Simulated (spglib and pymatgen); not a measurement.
An unreduced description of a crystal follows.

```
PrNd3
1.0
    0.00000     0.00000    10.41787
   -2.62005    -2.62005     5.20894
    5.24011     0.00000   -10.41787
Nd Pr
3 1
Direct
  0.77112   0.69310   0.87392
  0.27112   0.69310   0.87392
  0.02112   0.69310   0.37392
  0.52112   0.69310   0.37392
```

### Question
Determine the space group and list the independent atoms.

### Answer
Tetragonal, point group 4/mmm, Pearson symbol tI8; the primitive cell holds 4 atoms. Sites, in one of the equivalent choices of origin:

Space group I4/mmm (No. 139); a = b = 5.240 Å, c = 10.418 Å, α = β = γ = 90.00°

```
atom  site  symmetry       x       y       z
----  ----  --------  ------  ------  ------
Pr      2a     4/mmm  0.0000  0.0000  0.0000
Nd      4d      -4m2  0.0000  0.5000  0.2500
Nd      2b     4/mmm  0.0000  0.0000  0.5000
```

Coordinates from mp-975887 of the Materials Project (computed, not measured). Worked out with spglib and pymatgen to 0.01 Å.
